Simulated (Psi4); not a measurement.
C2H2 (SMILES [C]=C), singlet, geometry from GFN2-xTB; Psi4 1.11 with BHHLYP/STO-3G.

The Psi4 input:
```
memory 2 GB

molecule mol {
0 1
  C    -0.423590    0.042112    0.186535
  C     0.745887   -0.074154   -0.328464
  H    -0.658299    0.735277    0.982251
  H    -1.275481   -0.543026   -0.130677
}

set basis sto-3g
set reference rks

energy('bhhlyp')
print_variables()
```

**Question.** Predict the main parts of the log of this Psi4 run.

**Answer.** 
```
   => Loading Basis Set <=

    Name: STO-3G
    Role: ORBITAL
    Keyword: BASIS

         ---------------------------------------------------------
                                   SCF
               by Justin Turney, Rob Parrish, Andy Simmonett
                          and Daniel G. A. Smith
                              RKS Reference
         ---------------------------------------------------------

  ==> Geometry <==

    Molecular point group: c1
    Full point group: C1

    Geometry (in Angstrom), charge = 0, multiplicity = 1:

       Center              X                  Y                   Z               Mass
    ------------   -----------------  -----------------  -----------------  -----------------
         C           -0.497339919930     0.049444072397     0.219012005338    12.000000000000
         C            0.672137080070    -0.066821927603    -0.295986994662    12.000000000000
         H           -0.732048919930     0.742609072397     1.014728005338     1.007825032230
         H           -1.349230919930    -0.535693927603    -0.098199994662     1.007825032230

  Running in c1 symmetry.

  Rotational constants: A =     10.28205  B =      1.32457  C =      1.17341 [cm^-1]
  Rotational constants: A = 308248.12397  B =  39709.57590  C =  35177.84570 [MHz]
  Nuclear repulsion =   24.060524564192665

  Charge       = 0
  Multiplicity = 1
  Electrons    = 14
  Nalpha       = 7
  Nbeta        = 7

  ==> Algorithm <==

  SCF Algorithm Type is DF.
  DIIS enabled.
  MOM disabled.
  Fractional occupation disabled.
  Guess Type is SAD.
  Energy threshold   = 1.00e-06
  Density threshold  = 1.00e-06
  Integral threshold = 1.00e-12

  ==> Primary Basis <==

  Basis Set: STO-3G
    Blend: STO-3G
    Number of shells: 8
    Number of basis functions: 12
    Number of Cartesian functions: 12
    Spherical Harmonics?: true
    Max angular momentum: 1

  ==> DFT Potential <==

   => LibXC <=

    Version 7.1.2
    S. Lehtola, C. Steigemann, M. J. T. Oliveira, and M. A. L. Marques,  SoftwareX 7, 1–5 (2018) (10.1016/j.softx.2017.11.002)

   => Composite Functional: BHANDHLYP <=

    BHandHLYP Hyb-GGA Exchange-Correlation Functional

    A. D. Becke,  J. Chem. Phys. 98, 1372 (1993) (10.1063/1.464304)
    Defined through Gaussian implementation.

    Deriv               =              1
    GGA                 =           TRUE
    Meta                =          FALSE

    Exchange Hybrid     =           TRUE
    MP2 Hybrid          =          FALSE

[...]
   @DF-RKS iter   2:   -76.22679733107712   -2.63663e-03   5.20076e-03 ADIIS/DIIS
   @DF-RKS iter   3:   -76.22929107855106   -2.49375e-03   7.89950e-04 ADIIS/DIIS
   @DF-RKS iter   4:   -76.22937018655045   -7.91080e-05   1.21100e-04 ADIIS/DIIS
   @DF-RKS iter   5:   -76.22937393091490   -3.74436e-06   3.70713e-05 DIIS
   @DF-RKS iter   6:   -76.22937412634506   -1.95430e-07   5.80012e-06 DIIS
   @DF-RKS iter   7:   -76.22937412939467   -3.04961e-09   4.05032e-07 DIIS
  Energy and wave function converged.

  ==> Post-Iterations <==

   Electrons on quadrature grid:
      Ntotal   =   14.0000020134 ; deviation = 2.013e-06

    Orbital Energies [Eh]
    ---------------------

    Doubly Occupied:

[...]
       7A     -0.271931

    Virtual:

[...]
    Final Occupation by Irrep:
              A
    DOCC [     7 ]
    NA   [     7 ]
    NB   [     7 ]

  @DF-RKS Final Energy:   -76.22937412939467

   => Energetics <=

    Nuclear Repulsion Energy =             24.0605245641926651
    One-Electron Energy =                -149.8429912895657594
    Two-Electron Energy =                  55.5352617915476685
    DFT Exchange-Correlation Energy =      -5.9821691955692486
    Empirical Dispersion Energy =           0.0000000000000000
    VV10 Nonlocal Energy =                  0.0000000000000000
    Total Energy =                        -76.2293741293946709

Computation Completed

Properties will be evaluated at   0.000000,   0.000000,   0.000000 [a0]

Properties computed using the SCF density matrix

 Multipole Moments:

 ------------------------------------------------------------------------------------
     Multipole            Electronic (a.u.)      Nuclear  (a.u.)        Total (a.u.)
 ------------------------------------------------------------------------------------

 L = 1.  Multiply by 2.5417464519 to convert [e a0] to [Debye]
 Dipole X            :          1.3332326           -1.9511363           -0.6179037
 Dipole Y            :         -0.1325464            0.1939766            0.0614302
 Dipole Z            :         -0.5871123            0.8592170            0.2721047
 Magnitude           :                                                    0.6779525

 ------------------------------------------------------------------------------------

  Variable Map:
  ----------------------------------------------------------------------------
[...]
  Array Variable Map:
  ----------------------------------------------------------------------------
[...]
[...]
```
